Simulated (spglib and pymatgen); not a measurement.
Space group I4/mmm (No. 139); a = b = 13.192 Å, c = 5.176 Å, α = β = γ = 90.00°

| atom | site | symmetry | x | y | z |
|---|---|---|---|---|---|
| Sc | 8i | m2m. | 0.0000 | 0.1953 | 0.0000 |
| Sc | 8h | m.2m | 0.3626 | 0.3626 | 0.0000 |
| Mn | 16k | ..2 | 0.1487 | 0.3513 | 0.2500 |
| Si | 8i | m2m. | 0.0000 | 0.4106 | 0.0000 |
| Si | 4e | 4mm | 0.0000 | 0.0000 | 0.2481 |
| Si | 8j | m2m. | 0.2065 | 0.5000 | 0.0000 |
| Si | 8h | m.2m | 0.2059 | 0.2059 | 0.0000 |

Primitive lattice vectors (Å):
```
-6.5961   6.5961   2.5880
 6.5961  -6.5961   2.5880
 6.5961   6.5961  -2.5880
```

Problem. Give the reciprocal lattice vectors (with 2π) and the volume of the Brillouin zone.

Solution. rows in 1/Å:
```
0.0000  0.4763  1.2139
0.4763  0.0000  1.2139
0.4763  0.4763  0.0000
```

Zone volume 0.5507 Å⁻³.

Problem. How many irreducible k-points remain of a Γ-centred 5×5×5 mesh, with time reversal?

Solution. 18 of 125.

The structure is the DFT-relaxed one (GGA, GGA+U or r2SCAN) of Materials Project entry mp-1209006. Analysis: spglib and pymatgen, 0.01 Å.
